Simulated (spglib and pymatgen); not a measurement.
Simulated powder pattern, Cu Kα1, λ = 1.54056 Å (kinematic, ideal powder, no thermal factors, no anomalous dispersion; the 14 strongest lines at most, above 1 %, up to 2θ = 90°):

| 2θ (°) | I/Imax (%) |
|---|---|
| 16.44 | 15 |
| 23.34 | 100 |
| 28.68 | 16 |
| 33.24 | 78 |
| 37.30 | 6.4 |
| 41.01 | 47 |
| 47.72 | 52 |
| 53.77 | 21 |
| 59.39 | 17 |
| 64.70 | 24 |
| 69.78 | 7.9 |
| 74.70 | 12 |
| 79.51 | 22 |
| 88.94 | 17 |

Problem. Pick the candidate that matches the pattern.
A) Rb2CeAgCl6, Fm-3m (No. 225), a = b = c = 10.9747 Å, α = β = γ = 90.00°
B) Rb2YAgCl6, Fm-3m (No. 225), a = b = c = 10.7732 Å, α = β = γ = 90.00°
C) Rb2ErAgCl6, Fm-3m (No. 225), a = b = c = 10.7341 Å, α = β = γ = 90.00°
D) Cs2RbYCl6, Fm-3m (No. 225), a = b = c = 11.5742 Å, α = β = γ = 90.00°

Solution. B, Rb2YAgCl6, Fm-3m (No. 225), a = b = c = 10.7732 Å, α = β = γ = 90.00°

Other candidates: Rb2ErAgCl6, DFT-relaxed, Materials Project mp-1111636; Rb2CeAgCl6, DFT-relaxed, Materials Project mp-1110809; Cs2RbYCl6, DFT-relaxed, Materials Project mp-1112114.

Coordinates from mp-1110800 of the Materials Project (computed, not measured). (spglib and pymatgen; tolerance 0.01 Å.)
